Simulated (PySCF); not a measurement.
Gas-phase reaction: 3 O₂ + 2 SnH₃F → Sn(OH)₂ + SnF₂ + 2 H₂O₂

Method: PySCF energies plus ideal-gas RRHO corrections (1 bar). † marks an energy on the PBE0/def2-TZVP geometry and frequencies; other levels use their own. CCSD(T) freezes the core. Open shells (unrestricted): O₂ (multiplicity 3); the rest are closed-shell singlets. Sn: scalar-relativistic def2 core potential, no spin-orbit coupling. SnH₃F, Sn(OH)₂: computed as isolated molecules; such fragments, hydroxides, amides, oligomers or adducts are transient or little studied in the gas. CCSD(T) isn't extrapolated to the basis-set limit.

| level | ΔH°(298 K), kJ |
|---|---|
| BLYP/def2-TZVP† | -784 |
| CCSD(T)/def2-SVP† | ? |
| HF/def2-TZVP† | -516 |
| PBE/def2-SVP | ? |
| LDA/def2-TZVP† | -865 |
| ωB97M-V/def2-TZVP† | ? |

Problem. Some entries are withheld; supply them.

Solution. 
- CCSD(T)/def2-SVP†, ΔH°(298 K), kJ: -664
- PBE/def2-SVP, ΔH°(298 K), kJ: -680
- ωB97M-V/def2-TZVP†, ΔH°(298 K), kJ: -797
